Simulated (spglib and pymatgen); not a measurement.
# Tb(FeP₃)₄ in Im-3

Space group Im-3 (No. 204); a = 7.747 Å, b = 7.747 Å, c = 7.747 Å, α = 90.00°, β = 90.00°, γ = 90.00°

```
atom  site  symmetry       x       y       z
----  ----  --------  ------  ------  ------
Tb      2a      m-3.  0.0000  0.0000  0.0000
Fe      8c      .-3.  0.2500  0.2500  0.2500
P      24g       m..  0.0000  0.3524  0.1499
```

Q: Which tensor components does the point group allow?

A: Point group: m-3
Centre of inversion: yes
Chiral (Sohncke) group: no
Spontaneous polarisation: forbidden
Dielectric tensor: 1 independent; non-zero ε11, ε22, ε33
Piezoelectric tensor: all zero
Elastic tensor: 3 independent; non-zero C11, C12, C13, C22, C23, C33, C44, C55, C66

(Cartesian frame: a along x, b in the xy plane; Voigt indices.)

Structure: Materials Project mp-21041, relaxed with DFT. By spglib and pymatgen, symprec 0.01 Å.
